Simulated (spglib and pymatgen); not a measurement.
Tm2MgSe4 structure problem

```
CELL_PARAMETERS angstrom
      0.00000     5.74967     5.74967
      5.74967     0.00000     5.74967
      5.74967     5.74967     0.00000
ATOMIC_POSITIONS crystal
  Tm 0.12500 0.62500 0.12500
  Tm 0.12500 0.12500 0.12500
  Tm 0.62500 0.12500 0.12500
  Tm 0.12500 0.12500 0.62500
  Mg 0.75000 0.75000 0.75000
  Mg 0.50000 0.50000 0.50000
  Se 0.36973 0.36973 0.89081
  Se 0.88027 0.35919 0.88027
  Se 0.36973 0.36973 0.36973
  Se 0.35919 0.88027 0.88027
  Se 0.36973 0.89081 0.36973
  Se 0.88027 0.88027 0.35919
  Se 0.89081 0.36973 0.36973
  Se 0.88027 0.88027 0.88027
```

Q: Write the same structure as an XYZ file.

A: 
```xyz
14
Lattice="0.0000 5.7497 5.7497 5.7497 0.0000 5.7497 5.7497 5.7497 0.0000" Properties=species:S:1:pos:R:3 pbc="T T T"
Tm     4.3123     1.4374     4.3123
Tm     1.4374     1.4374     1.4374
Tm     1.4374     4.3123     4.3123
Tm     4.3123     4.3123     1.4374
Mg     8.6245     8.6245     8.6245
Mg     5.7497     5.7497     5.7497
Se     7.2477     7.2477     4.2517
Se     7.1265    10.1225     7.1265
Se     4.2517     4.2517     4.2517
Se    10.1225     7.1265     7.1265
Se     7.2477     4.2517     7.2477
Se     7.1265     7.1265    10.1225
Se     4.2517     7.2477     7.2477
Se    10.1225    10.1225    10.1225
```

Structure: Materials Project mp-15802, relaxed with DFT. By spglib and pymatgen, symprec 0.01 Å.
